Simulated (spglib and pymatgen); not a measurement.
Simulated powder pattern, Co Kα, λ = 1.79026 Å (kinematic, ideal powder, no thermal factors, no anomalous dispersion; the 14 strongest lines at most, above 1 %, up to 2θ = 90°):

```json
[
 {"2θ (°)": "21.11", "I/Imax (%)": "5.0"},
 {"2θ (°)": "34.81", "I/Imax (%)": "100"},
 {"2θ (°)": "41.06", "I/Imax (%)": "2.1"},
 {"2θ (°)": "42.98", "I/Imax (%)": "2.7"},
 {"2θ (°)": "50.04", "I/Imax (%)": "32"},
 {"2θ (°)": "62.40", "I/Imax (%)": "39"},
 {"2θ (°)": "73.48", "I/Imax (%)": "19"},
 {"2θ (°)": "83.94", "I/Imax (%)": "18"}
]
```

**Question.** Which structure gives this pattern?
(A) BaSrYSbO6, F-43m (No. 216), a = b = c = 8.4652 Å, α = β = γ = 90.00°
(B) BaSrInSbO6, F-43m (No. 216), a = b = c = 8.3234 Å, α = β = γ = 90.00°
(C) BaSrYBiO6, P222 (No. 16), a = 8.6223 Å, b = 8.6272 Å, c = 8.6314 Å, α = β = γ = 90.00°

**Answer.** A, BaSrYSbO6, F-43m (No. 216), a = b = c = 8.4652 Å, α = β = γ = 90.00°

Other candidates: BaSrInSbO6, DFT-relaxed, Materials Project mp-1519864; BaSrYBiO6, DFT-relaxed, Materials Project mp-1516562.

Coordinates from mp-1521751 of the Materials Project (computed, not measured). Worked out with spglib and pymatgen to 0.01 Å.
